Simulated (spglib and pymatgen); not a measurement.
Total pair distribution g(r) of the ideal crystal, all pairs weighted alike, broadened by a Gaussian of σ = 0.08 Å:

| r (Å) | g(r) |
|---|---|
| 2.0 | 0.00 |
| 2.1 | 0.08 |
| 2.2 | 0.75 |
| 2.3 | 1.73 |
| 2.4 | 1.30 |
| 2.5 | 0.65 |
| 2.6 | 0.20 |
| 2.7 | 0.65 |
| 2.8 | 2.34 |
| 2.9 | 3.44 |
| 3.0 | 3.12 |
| 3.1 | 2.22 |
| 3.2 | 1.21 |
| 3.3 | 0.51 |
| 3.4 | 0.63 |
| 3.5 | 1.06 |
| 3.6 | 0.77 |
| 3.7 | 0.48 |
| 3.8 | 0.43 |
| 3.9 | 0.50 |
| 4.0 | 0.92 |
| 4.1 | 1.05 |
| 4.2 | 0.65 |
| 4.3 | 0.60 |
| 4.4 | 0.31 |
| 4.5 | 0.19 |
| 4.6 | 0.49 |
| 4.7 | 1.15 |
| 4.8 | 1.39 |
| 4.9 | 1.79 |
| 5.0 | 1.88 |
| 5.1 | 1.41 |
| 5.2 | 1.13 |
| 5.3 | 0.95 |
| 5.4 | 0.89 |
| 5.5 | 1.55 |
| 5.6 | 1.20 |
| 5.7 | 0.53 |
| 5.8 | 0.36 |
| 5.9 | 0.52 |
| 6.0 | 0.65 |

Problem. Pick the candidate that matches the pair distribution.
(A) Tm2FeSi2, C2/m (No. 12), a = 10.2621 Å, b = 4.0926 Å, c = 9.7774 Å, α = γ = 90.00°, β = 119.11°
(B) Tm2AlSi2, Immm (No. 71), a = 4.0439 Å, b = 5.6095 Å, c = 8.5437 Å, α = β = γ = 90.00°
(C) Tm(FeGe)2, I4/mmm (No. 139), a = b = 3.8732 Å, c = 10.8469 Å, α = β = γ = 90.00°

Solution. A, Tm2FeSi2, C2/m (No. 12), a = 10.2621 Å, b = 4.0926 Å, c = 9.7774 Å, α = γ = 90.00°, β = 119.11°

Other candidates: Tm2AlSi2, DFT-relaxed, Materials Project mp-10530; Tm(FeGe)2, DFT-relaxed, Materials Project mp-4660.

The structure is the DFT-relaxed one (GGA, GGA+U or r2SCAN) of Materials Project entry mp-1206971. Analysis: spglib and pymatgen, 0.01 Å.
